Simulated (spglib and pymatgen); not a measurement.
Space group R-3c, hexagonal axes (No. 167); a = 7.5682 Å, b = 7.5682 Å, c = 19.8195 Å, α = 90.00°, β = 90.00°, γ = 120.00°

```json
[
 {"atom": "Sc", "site": "6b", "symmetry": "-3.", "x": "0.0000", "y": "0.0000", "z": "0.0000"},
 {"atom": "Si", "site": "6a", "symmetry": "32", "x": "0.0000", "y": "0.0000", "z": "0.2500"},
 {"atom": "Si", "site": "36f", "symmetry": "1", "x": "0.0119", "y": "0.2030", "z": "0.1366"},
 {"atom": "Rh", "site": "18e", "symmetry": ".2", "x": "0.3220", "y": "0.3220", "z": "0.7500"}
]
```

Task: List the strongest reflections for Cu Kα radiation (λ = 1.54184 Å).

Result: Simulated powder pattern, Cu Kα, λ = 1.54184 Å (kinematic, ideal powder, no thermal factors, no anomalous dispersion; the 30 strongest lines at most, above 1 %, up to 2θ = 90°):

```csv
2θ (°),d (Å),I/Imax (%),hkl
23.51,3.784,11,(1 1 -2 0)
26.99,3.303,16,(0006)
27.16,3.284,100,(1 1 -2 3)
32.76,2.733,3.2,(0 2 -2 4)
36.09,2.489,25,(1 1 -2 6)
36.55,2.458,13,(2 1 -3 1)
37.42,2.403,1.7,(1 2 -3 2)
38.86,2.317,9.4,(0 1 -1 8)
40.72,2.216,11,(2 1 -3 4)
41.33,2.185,34,(3 0 -3 0)
43.06,2.101,2.6,(1 2 -3 5)
47.79,1.903,44,(1 1 -2 9)
48.09,1.892,4.5,(2 2 -4 0)
50.06,1.822,32,(0 3 -3 6)+(3 0 -3 6)
50.15,1.819,36,(2 2 -4 3)
53.71,1.707,3.4,(1 3 -4 4)
55.62,1.652,2.6,(3 1 -4 5)
55.65,1.652,3.0,(0 0 0 12)
56.01,1.642,4.4,(2 2 -4 6)
64.98,1.435,3.0,(2 2 -4 9)
66.94,1.398,18,(4 1 -5 3)+(1 4 -5 3)
68.68,1.367,2.4,(0 4 -4 8)
71.62,1.318,18,(3 0 -3 12)+(0 3 -3 12)
71.94,1.313,8.6,(1 4 -5 6)+(4 1 -5 6)
75.35,1.261,4.3,(3 3 -6 0)
76.34,1.247,5.6,(1 1 -2 15)
79.99,1.199,11,(4 1 -5 9)+(1 4 -5 9)
81.72,1.178,7.6,(3 3 -6 6)
88.88,1.101,2.3,(0 0 0 18)
89.78,1.092,6.6,(6 0 -6 0)
```

The structure is the DFT-relaxed one (GGA, GGA+U or r2SCAN) of Materials Project entry mp-13619. Analysis: spglib and pymatgen, 0.01 Å.
